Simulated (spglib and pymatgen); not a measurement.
Space group P4mm (No. 99); a = b = 4.1417 Å, c = 9.9088 Å, α = β = γ = 90.00°

```
atom  site  symmetry       x       y       z
----  ----  --------  ------  ------  ------
Eu      1a       4mm  0.0000  0.0000  0.9971
Eu      1b       4mm  0.5000  0.5000  0.5010
Si      1a       4mm  0.0000  0.0000  0.6214
Si      1a       4mm  0.0000  0.0000  0.3798
Si      1b       4mm  0.5000  0.5000  0.8714
Cu      2c      2mm.  0.0000  0.5000  0.2565
Cu      2c      2mm.  0.0000  0.5000  0.7488
Ge      1b       4mm  0.5000  0.5000  0.1187
```

**Question.** What layers does a cut along (101) meet, and what is the surface unit cell?

**Answer.** Surface mesh 4.142 Å × 10.740 Å, angle 90.0°, area 44.48 Å². The stacking repeats (up to a lateral shift) every 3.821 Å. Layers (atoms within 0.1 Å grouped), per mesh:

| layer | height (Å) | atoms | gap to next (Å) |
|---|---|---|---|
| 1 | 0.01 | Cu2 | 0.47 |
| 2 | 0.48 | Si2 | 0.93 |
| 3 | 1.42 | Ge Si | 0.51 |
| 4 | 1.93 | Cu2 | 0.94 |
| 5 | 2.87 | Eu2 | 0.97 |

Coordinates from mp-1225406 of the Materials Project (computed, not measured). Worked out with spglib and pymatgen to 0.01 Å.
